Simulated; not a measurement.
# Stack of H-GeGe-H chair under antimonene, shifted by two thirds of the diagonal in a perpendicular field, part 2 of 2

What dipole does a perpendicular field induce in the stack of H-GeGe-H chair under antimonene, shifted by two thirds of the diagonal, and does the gap follow? A positive field points along +c.

Plane-wave DFT, PBE-D3(BJ), built-in PAW.

So far. Step 2 (Relaxation): The lattice constant a goes from 4.040 to 4.051 Å.

## (3) Atoms held, field 0, start network

A sawtooth potential applies the field, turning back in the middle of the vacuum. With the dipole correction the typed value is the field outside the slab. The induced dipole is small, so the SCF threshold is tight.

The cell differs from the one that the last finished run ended in (c 47.220 → 26.535 Å).

input.yaml reads:

```yaml
crystal:
  lattice:
    - [4.050595228, 0.0, 0.0]
    - [-2.025297614, 3.5079183679, 0.0]
    - [0.0, 0.0, 26.5345430237]
  atoms:
    - { symbol: H, position: [0.6666666667, 0.3333333333, 0.3391805162] }
    - { symbol: Ge, position: [0.6666666667, 0.3333333333, 0.3976237525] }
    - { symbol: Ge, position: [0.3333333333, 0.6666666667, 0.4254368676] }
    - { symbol: H, position: [0.3333333333, 0.6666666667, 0.4839680868] }
    - { symbol: Sb, position: [0.3333333333, 0.6666666667, 0.5983603112] }
    - { symbol: Sb, position: [0.0, 0.0, 0.6608194838] }
kpoints:
  mp_grid: { grid: [12, 12, 1] }
  band_path:
    path: [[0, 0, 0], [0.5, 0, 0], [0.33333333, 0.33333333, 0], [0, 0, 0]]
    npoints: 16
hamiltonian:
  xc: pbe
  dispersion: d3bj
scf:
  occupations: { method: fermi_dirac, width: 0.02585 }
  convergence: { dr2_threshold: 1.0e-10 }
efield:
  axis: 3
  dipole_correction: true
  ramp_position: 0.97
  ramp_width: 0.06
  amplitude: 0
output:
  dos: { projected: true, e_range: [-6, 5] }
  write_potential: true
  write_density: true
  volumetric_format: npy
  elf: true
```

The run is started by

```bash
dft run input.yaml --threads 2 --pin off --max-ram 3072MiB --backend cpu --events-out ev --progress --plain --runs-dir out
```

Numbers of over 12 decimals in the logs are rounded to 6 here.

What it wrote:

```text
[...]
Crystal: 6 atoms, lattice volume = 377.033 Å³
Basis set: ecut = 420 eV, 7361 PW (Γ)
Bands: 36, of which v1, the nominal top of the filled ones, is band 30 counted from 1 (29 counted from 0)
Symmetry: 6 space group operations
[...]
k-points: 19 of 144 (time reversal used)
[...]
SCF iter   1: F=—  HF=-21591.055908 eV  |F-HF|=—  |Δ(HF+E_count)|=         —  Δρ=9.54e-4  dr2=1.26e-2  ethr=1.77e-3  p=0.011 e·Å  D=5.29e-3 V/Å  ΔV_dip=-0.14 eV  dr2_dipole=3.64e-4  V_vac-E_F(+/−)=4.40/4.54 eV  ⟨swp⟩=9.6  Hψ=3343  notcnv=0
efield: sawtooth ramp at fractional position 0.9700 (set: `efield.ramp_position`, or a place that a band, a saddle search or an elastic batch's reference lends), width 0.0600; the density the first Hamiltonian is built on has a dipole p = 0.011 e·Å; the dipole correction subtracts the counter field D = 5.29e-3 V/Å, which shifts the + side's vacuum level by -0.14 eV against the − side's; the planar-averaged density in the ramp window peaks in size at 6.0e-6 e/Å³
[...]
SCF iter   2: F=—  HF=-21591.056209 eV  |F-HF|=—  |Δ(HF+E_count)|=   3.01e-4  Δρ=7.89e-4  dr2=1.51e-2  ethr=2.10e-5  p=0.019 e·Å  D=9.02e-3 V/Å  ΔV_dip=-0.24 eV  dr2_dipole=2.14e-3  V_vac-E_F(+/−)=4.19/4.43 eV  ⟨swp⟩=3.0  Hψ=1573  notcnv=0  defer=25
[...]
SCF iter  13: F=-21591.056177 eV  HF=-21591.056177 eV  |F-HF|=2.55e-11  |Δ(HF+E_count)|=  1.46e-11  Δρ=2.86e-8  dr2=1.17e-11  ethr=1.00e-12  p=0.006 e·Å  D=2.77e-3 V/Å  ΔV_dip=-0.07 eV  dr2_dipole=1.60e-12  V_vac-E_F(+/−)=4.19/4.27 eV  ⟨swp⟩=1.2  Hψ=1440  notcnv=0
SCF 1 converged in 13 iterations: F = -21591.056177 eV  dr2 = 1.17e-11
[...]
NSCF: frozen V_eff on 49 k-points
efield: sawtooth ramp at fractional position 0.9700 (kept from the solve that this one continues, or follows in the run), width 0.0600; the density the first Hamiltonian is built on has a dipole p = 0.006 e·Å; the dipole correction subtracts the counter field D = 2.77e-3 V/Å, which shifts the + side's vacuum level by -0.07 eV against the − side's; the planar-averaged density in the ramp window peaks in size at 5.0e-7 e/Å³
[...]
SCF converged after 13 iterations
Free energy (F): -21591.056177 eV
[...]
Internal energy: -21591.056177 eV  (E = F + TS)
E sigma→0 (E₀):  -21591.056177 eV
Fermi energy:    -0.321725 eV
Dipole field:    D = 0.002775 V/Å  (p = 0.005781 e·Å, saw-weighted, corrected)
Work function:   Φ+ = 4.1946 eV   Φ− = 4.2682 eV
Levels:          The Fermi level and band energies are counted from a zero that moves with the ramp; work functions are not
[...]
--- Band table (eV; the first three rows and the last of 19) ---
  k-point 0: bands = [... 26 lower, -0.9794, -0.9794, -0.7750, -0.7750, 0.1135, 0.9680, 1.9996, 1.9996, ... 2 higher]
  k-point 1: bands = [... 26 lower, -1.5468, -1.4618, -1.1361, -0.9570, 0.9114, 1.4008, 1.9429, 2.1673, ... 2 higher]
  k-point 2: bands = [... 26 lower, -2.6520, -1.4959, -1.4407, -1.3577, 0.9485, 1.4676, 2.4799, 2.5556, ... 2 higher]
  k-point 18: bands = [... 26 lower, -4.1786, -4.0188, -2.7944, -2.6954, 0.4492, 2.4823, 2.5340, 3.4835, ... 2 higher]
```

Wall time 37 s (2 threads of Intel Xeon at 2.70GHz, shared host); peak memory 0.82 GiB; 72 s of CPU time.

Reading the cycles: dr2 is the Hartree energy of the density residual (eV), the measure of convergence; HF is the Harris–Foulkes estimate of the energy, which meets the free energy F at convergence.

This step gave:

```yaml
dipole_along_the_normal: 0.005781 e·Å
gap_along_the_path: 0.8885 eV
smallest_direct_gap_along_the_path: 0.8885 eV
step_between_the_vacuum_levels: -0.07363 eV
ionisation_energy_upper_face: 4.648 eV
electron_affinity_upper_face: 3.759 eV
ionisation_energy_lower_face: 4.721 eV
gap_the_smaller_of_path_and_mesh: 0.8885 eV
```

Running mean over a fixed 2.5 Å (it still follows the layers) of the planar mean; the ramp of the sawtooth is left out. The electron's electrostatic potential energy less the Fermi level by z:

| z (Å) | electron's electrostatic potential energy less the Fermi level (eV) |
| --- | --- |
| 3.5 | 4.27 |
| 4.0 | 4.27 |
| 4.5 | 4.27 |
| 5.0 | 4.27 |
| 5.5 | 4.27 |
| 6.0 | 4.27 |
| 6.5 | 4.26 |
| 7.0 | 4.23 |
| 7.5 | 4.09 |
| 8.0 | 3.67 |
| 8.5 | 3.15 |
| 9.0 | 1.79 |
| 9.5 | -0.578 |
| 10.0 | -3.20 |
| 10.5 | -4.85 |
| 11.0 | -5.37 |
| 11.5 | -4.46 |
| 12.0 | -2.45 |
| 12.5 | 0.192 |
| 13.0 | 2.17 |
| 13.5 | 2.92 |
| 14.0 | 2.44 |
| 14.5 | 1.05 |
| 15.0 | -0.847 |
| 15.5 | -2.68 |
| 16.0 | -4.34 |
| 16.5 | -5.44 |
| 17.0 | -5.31 |
| 17.5 | -4.06 |
| 18.0 | -2.34 |
| 18.5 | -0.458 |
| 19.0 | 1.52 |
| 19.5 | 3.15 |
| 20.0 | 3.90 |
| 20.5 | 4.12 |
| 21.0 | 4.17 |
| 21.5 | 4.19 |
| 22.0 | 4.19 |
| 22.5 | 4.19 |
| 23.0 | 4.19 |

The density of states has structure finer than the step of the table below, so its rows give means over 0.25 eV, whole bins alone (the curve runs from -6 to 2.41 eV). Peaks (eV: height): -4.040: 6.61, -3.770: 15.5, -3.380: 10.0, -3.240: 11.4, -1.150: 6.49, 1.360: 5.67, 2.050: 8.35.

Table of density of states by energy, zero at the Fermi level of the run, which the smearing sets inside the gap; means over each step:

energy (eV), density of states (states/eV a cell) and a bar:
```
    -4.50        0.0 
    -4.25        3.0 #################
    -4.00        3.4 ###################
    -3.75        5.2 #############################
    -3.50        4.9 ############################
    -3.25        5.4 ##############################
    -3.00        2.3 #############
    -2.75        3.2 ##################
    -2.50        2.5 ##############
    -2.25        3.1 #################
    -2.00        4.1 #######################
    -1.75        2.7 ###############
    -1.50        2.5 ##############
    -1.25        2.9 ################
    -1.00        2.2 ############
    -0.75        0.5 ###
    -0.50        0.2 #
    -0.25        0.0 
     0.00        0.0 
     0.25        0.0 
     0.50        0.0 
     0.75        0.7 ####
     1.00        2.0 ###########
     1.25        3.2 ##################
     1.50        2.7 ###############
     1.75        2.1 ############
     2.00        4.1 #######################
     2.25        2.8 ###############
```

Projected DOS per atom over height of the atomic layer and energy from the Fermi level. Layers: H Ge Ge H Sb Sb from below.

Values in states/eV, 22 rows by 6 columns, each cell a mean:
```
0.01 0.29 0.32 0.02 1.03 1.04
0.01 0.75 0.78 0.01 0.62 0.61
0.01 0.36 0.36 0.01 0.99 1.01
0.00 0.10 0.10 0.00 1.06 1.07
0.00 0.03 0.03 0.00 0.28 0.28
0.00 0.00 0.00 0.00 0.00 0.00
0.00 0.00 0.00 0.00 0.00 0.00
0.00 0.00 0.00 0.00 0.05 0.05
0.00 0.13 0.13 0.00 0.24 0.24
0.02 0.26 0.29 0.01 1.19 1.18
0.01 0.35 0.36 0.00 0.89 0.91
0.01 0.51 0.53 0.01 1.30 1.29
0.01 0.66 0.66 0.01 0.72 0.73
0.05 0.51 0.52 0.06 0.82 0.93
0.43 0.77 0.72 0.41 0.49 0.56
0.73 1.19 1.05 0.57 0.84 0.81
0.32 0.90 0.90 0.31 0.97 0.89
0.17 0.69 0.81 0.36 0.18 0.14
0.00 0.00 0.00 0.00 0.00 0.00
0.00 0.00 0.00 0.00 0.00 0.00
0.00 0.00 0.00 0.00 0.00 0.00
0.00 0.00 0.00 0.00 0.00 0.00
```
Columns: height of the atomic layer (Å) from 9 to 17.5 (not evenly spaced); rows upwards: energy from the Fermi level (eV) from -5.96 to 2.41.

Electronic bands along the path, in eV, zero at the Fermi level of the run, which the smearing sets inside the gap:

| point | band 27 | band 28 | band 29 | band 30 | band 31 | band 32 | band 33 | band 34 |
| --- | --- | --- | --- | --- | --- | --- | --- | --- |
| Γ | -0.66 | -0.66 | -0.45 | -0.45 | 0.44 | 1.29 | 2.32 | 2.32 |
| halfway | -3.11 | -1.57 | -1.46 | -1.15 | 0.78 | 1.65 | 2.94 | 3.00 |
| M | -3.38 | -2.17 | -2.13 | -2.09 | 1.07 | 1.28 | 1.78 | 3.00 |
| halfway | -3.53 | -3.11 | -2.70 | -2.11 | 1.33 | 2.35 | 2.55 | 3.03 |
| K | -3.86 | -3.70 | -2.47 | -2.37 | 0.77 | 2.80 | 2.86 | 3.81 |
| halfway | -3.16 | -2.43 | -2.23 | -1.13 | 1.59 | 2.19 | 3.07 | 3.18 |
| Γ | -0.66 | -0.66 | -0.45 | -0.45 | 0.44 | 1.29 | 2.32 | 2.32 |

Electrostatic potential energy in the ca plane at fractional y = 0.667, with atoms of Ge and H and Sb within 0.2 Å of it. With pseudopotentials it is smooth inside the atoms' cores, unlike the true potential.

Ten even steps from '0' (-28 eV) to '9' (4 eV), each cell a mean:
```
99999999998888899999999999988877889999999999
99999999998778999999999999998766789999999999
99999999998888899999999999998877789999999999
99999999999888889999999988778888899999999999
99999999999875468999999874336788999999999999
99999999999730016878999740002689999999999999
99999999998500003316999610000489999999999999
99999999998500003305999610000489999999999999
99999999998720015778999730001689999999999999
99999999999864458999999863235789999999999999
99999999999888889999999987778888899999999999
```
Columns run along c (16.0 Å, from fractional 0.24 to 0.84 of the cell; values clipped at the 3rd and 97th percentile), rows up along a (4.1 Å). Atoms in or near the plane, at fractional coordinates: Ge at (0.43, 0.33), H at (0.48, 0.33), Sb at (0.60, 0.33).

Valence density in the ca plane at fractional y = 0.667, with atoms of Ge and H and Sb within 0.2 Å of it. It is the smooth field of the valence electrons, not physical close to the nuclei.

Values in e/Å³, 6 rows by 16 columns, each cell a mean:
```
 0  0  0  0  0  0  0  0  0  0  0  0  0  0  0  0
 0  0  0  0  0  0  0  0  0  0  0  0  0  0  0  0
 0  0  0  0  0  0  0  0  0  1  0  0  0  0  1  0
 0  0  0  0  0  0  0  0  0 15  2  1  0  3  9  0
 0  0  0  0  0  0  0  0  0  7  1  0  0  2  5  0
 0  0  0  0  0  0  0  0  0  0  0  0  0  0  0  0
```
Columns run along c (16.0 Å, from fractional 0.07 to 0.67 of the cell), rows up along a (4.1 Å). Atoms in or near the plane, at fractional coordinates: Ge at (0.43, 0.33), H at (0.48, 0.33), Sb at (0.60, 0.33).

ELF in the ca plane at fractional y = 0.667, with atoms of Ge and H and Sb within 0.2 Å of it. It is the smooth field of the valence electrons, not physical close to the nuclei.

Ten even steps from '0' (0.00 × 1e-1) to '9' (9.97 × 1e-1), each cell a mean:
```
00002454323455421000000122334444566531000000
00013676433344420000000001123444566531000000
00002455323455421000000112334444566531000000
00000122113566532221002455445554554310000000
00000000013565434675104764334544321100000000
00000000013442235999315642113342100000000000
00000000013420016999415630002332000000000000
00000000013420016999515630001332000000000000
00000000013432125999315642112332100000000000
00000000013554334686114754334543321000000000
00000111113566532231002555445554544210000000
```
Columns run along c (16.0 Å, from fractional 0.24 to 0.84 of the cell), rows up along a (4.1 Å). Atoms in or near the plane, at fractional coordinates: Ge at (0.43, 0.33), H at (0.48, 0.33), Sb at (0.60, 0.33).

The gap is 0.89 eV, with the valence edge 4.65 eV and the conduction edge 3.76 eV under the upper vacuum level. Spin-orbit coupling, left out in this run, matters for the bands of elements this heavy.

## (4) Atoms held, field 0.1 V/Å

Edit input.yaml of step 3 so:

```diff
@@ -26,7 +26,6 @@
   dipole_correction: true
-  ramp_position: 0.97
-  ramp_width: 0.06
-  amplitude: 0
+  ramp_position: 0.9657
+  ramp_width: 0.1093
+  amplitude: 0.1
 output:
-  dos: { projected: true, e_range: [-6, 5] }
   write_potential: true
@@ -34,2 +33 @@
   volumetric_format: npy
-  elf: true
```

What it wrote:

```text
[...]
Crystal: 6 atoms, lattice volume = 377.033 Å³
Basis set: ecut = 420 eV, 7361 PW (Γ)
Bands: 36, of which v1, the nominal top of the filled ones, is band 30 counted from 1 (29 counted from 0)
Symmetry: 6 space group operations
[...]
k-points: 19 of 144 (time reversal used)
[...]
k-point 0: bands = [... 26 lower, -1.0391, -1.0391, -0.6916, -0.6916, 0.0567, 1.0501, 2.0832, 2.0832, ... 2 higher]
  k-point 1: bands = [... 26 lower, -1.4591, -1.3959, -1.1958, -0.8737, 0.8536, 1.4829, 2.0265, 2.2509, ... 2 higher]
  k-point 2: bands = [... 26 lower, -2.5712, -1.5554, -1.3627, -1.2746, 1.0309, 1.4088, 2.5635, 2.6317, ... 2 higher]
  k-point 18: bands = [... 26 lower, -4.2148, -4.0950, -2.7059, -2.6251, 0.5331, 2.5395, 2.5982, 3.4405, ... 2 higher]
[key lines of the parts left out:]
SCF converged after 12 iterations
Free energy (F): -21591.060113 eV
Fermi energy:    -0.308456 eV
Dipole field:    D = 0.035014 V/Å  (p = 0.072956 e·Å, saw-weighted, corrected)
```

Wall time 24 s (2 threads); peak memory 0.72 GiB.

The dipole is 0.0730 e·Å, 0.0672 e·Å from its value without field, and the gap 0.748 eV.

## (5) Single point, field -0.1 V/Å

Edit input.yaml of step 4 so:

```diff
@@ -28,3 +28,3 @@
   ramp_width: 0.1093
-  amplitude: 0.1
+  amplitude: -0.1
 output:
```

What it wrote:

```text
[...]
Crystal: 6 atoms, lattice volume = 377.033 Å³
Basis set: ecut = 420 eV, 7361 PW (Γ)
Bands: 36, of which v1, the nominal top of the filled ones, is band 30 counted from 1 (29 counted from 0)
Symmetry: 6 space group operations
[...]
k-points: 19 of 144 (time reversal used)
[...]
k-point 0: bands = [... 26 lower, -0.9185, -0.9185, -0.8560, -0.8560, 0.1717, 0.8877, 1.9173, 1.9173, ... 2 higher]
  k-point 1: bands = [... 26 lower, -1.6324, -1.5195, -1.0764, -1.0367, 0.9688, 1.3215, 1.8596, 2.0850, ... 2 higher]
  k-point 2: bands = [... 26 lower, -2.7289, -1.5164, -1.4487, -1.4249, 0.8662, 1.5287, 2.3975, 2.4711, ... 2 higher]
  k-point 18: bands = [... 26 lower, -4.1417, -3.9402, -2.8815, -2.7628, 0.3665, 2.4220, 2.4661, 3.5321, ... 2 higher]
[key lines of the parts left out:]
SCF converged after 12 iterations
Free energy (F): -21591.058958 eV
Fermi energy:    -0.334375 eV
Dipole field:    D = -0.029467 V/Å  (p = -0.061397 e·Å, saw-weighted, corrected)
```

Run time: 30 s. Hardware: 2 threads; peak memory 0.71 GiB.

The dipole is -0.0614 e·Å, -0.0672 e·Å from its value without field, and the gap 1.028 eV.

## (6) Response, atoms held

This step: plane-wave DFT, PBE-D3(BJ), built-in PAW; response to a field along the normal, atoms held.

The dipoles give the slope, and the difference of two potentials shows where the field is screened.

This step gave:

```
equivalent conductor thickness p/(ε₀AE) : 8.555 Å
distance between the outer atoms        : 8.535 Å
```

Dipole of the cell against applied field:

| applied field (V/Å) | dipole of the cell (e·Å) |
| --- | --- |
| -0.1000 | -0.0614 |
| 0.0000 | 0.00578 |
| 0.1000 | 0.0730 |

Local field over the applied field, running mean. From the potentials at -0.1 and 0.1 V/Å; running mean over 2.8 Å. Local field over applied field against z:

| z (Å) | local field over applied field |
| --- | --- |
| 4.5 | 1.000 |
| 5.0 | 0.999 |
| 5.5 | 0.998 |
| 6.0 | 0.995 |
| 6.5 | 0.984 |
| 7.0 | 0.954 |
| 7.5 | 0.886 |
| 8.0 | 0.775 |
| 8.5 | 0.648 |
| 9.0 | 0.507 |
| 9.5 | 0.348 |
| 10.0 | 0.212 |
| 10.5 | 0.147 |
| 11.0 | 0.131 |
| 11.5 | 0.139 |
| 12.0 | 0.209 |
| 12.5 | 0.321 |
| 13.0 | 0.411 |
| 13.5 | 0.440 |
| 14.0 | 0.425 |
| 14.5 | 0.367 |
| 15.0 | 0.264 |
| 15.5 | 0.147 |
| 16.0 | 0.0552 |
| 16.5 | 0.0152 |
| 17.0 | 0.0239 |
| 17.5 | 0.0833 |
| 18.0 | 0.200 |
| 18.5 | 0.353 |
| 19.0 | 0.518 |
| 19.5 | 0.676 |
| 20.0 | 0.814 |
| 20.5 | 0.909 |
| 21.0 | 0.960 |
| 21.5 | 0.983 |
| 22.0 | 0.993 |

Electrons, planar mean, per unit field. The induced electron density by z:

| z (Å) | induced electron density (e/Å³ per V/Å) |
| --- | --- |
| 4.5 | 4.3e-7 |
| 5.0 | 1.5e-6 |
| 5.5 | 5.1e-6 |
| 6.0 | 1.7e-5 |
| 6.5 | 5.6e-5 |
| 7.0 | 1.8e-4 |
| 7.5 | 5.1e-4 |
| 8.0 | 0.00131 |
| 8.5 | 0.00267 |
| 9.0 | 0.00280 |
| 9.5 | 5.7e-4 |
| 10.0 | 0.00128 |
| 10.5 | 0.00201 |
| 11.0 | -3.6e-4 |
| 11.5 | -0.00215 |
| 12.0 | -3.3e-4 |
| 12.5 | -0.00100 |
| 13.0 | -0.00257 |
| 13.5 | -9.9e-4 |
| 14.0 | 0.00105 |
| 14.5 | 0.00258 |
| 15.0 | 0.00220 |
| 15.5 | 8.0e-4 |
| 16.0 | 6.8e-4 |
| 16.5 | 2.5e-4 |
| 17.0 | -2.9e-4 |
| 17.5 | -9.2e-4 |
| 18.0 | -0.00108 |
| 18.5 | -0.00272 |
| 19.0 | -0.00303 |
| 19.5 | -0.00190 |
| 20.0 | -9.3e-4 |
| 20.5 | -4.1e-4 |
| 21.0 | -1.7e-4 |
| 21.5 | -6.8e-5 |
| 22.0 | -2.6e-5 |

The smaller of the gaps on the path and on the k-mesh, counted as 0 under 0.03 eV. The gap by applied field:

| applied field (V/Å) | gap (eV) |
| --- | --- |
| -0.1000 | 1.03 |
| 0.0000 | 0.888 |
| 0.1000 | 0.748 |

By hand: between -0.1 and 0.1 V/Å the dipole changes by 0.1344 e·Å, a slope of 0.6718 e·Å²/V. A perfect conductor of thickness t has p = ε₀AEt, so t = 180.95 × 0.6718 / 14.209 = 8.55 Å (e/ε₀ = 180.95 V·Å, A in Å²).

The induced dipole is that of a conductor 8.55 Å thick.

## (7) Results

```yaml
gap_without_field: 0.889 eV
ionisation_energy_upper_face: 4.65 eV
electron_affinity_upper_face: 3.76 eV
step_between_the_vacuum_levels: -0.0736 eV
equivalent_conductor_thickness_atoms_held: 8.55 Å
```

In words: The induced dipole equals that of a perfect conductor 8.55 Å thick, while the outer atoms lie 8.53 Å apart; an out-of-plane ε follows only once a thickness t is chosen, by 1 − 1/ε = 8.55 Å / t. The two faces differ: the vacuum level above lies 0.07 eV lower than the one below. The gap goes from 0.89 eV to 1.03 eV at -0.1 V/Å. With the field reversed the gap is 0.75 eV at 0.1 V/Å. Semilocal functionals give gaps that are too small, and excitons are not included. Spin-orbit coupling is left out, which matters for the bands of elements this heavy.

[Logs are printed without paths, hosts, clocks, repeated set-up lines and the standing remarks that a program may print on its own settings, such as how far it seeks lower states.]

[Hosts, paths, dates, database ids (printed as entryN), source tags and the programs' standing remarks are cut or masked in the printed files.]

[Maps of the electrostatic potential energy from the program leave out the sawtooth potential of an applied field or a dipole correction, so their vacuum need not be flat; planar profiles and work functions include it.]

[The density of states shown here was stored with 400 of the rows of the run's finer table, so its peaks can read low, often by over a quarter, or be missed, and its means over a window can be off by a tenth or more.]
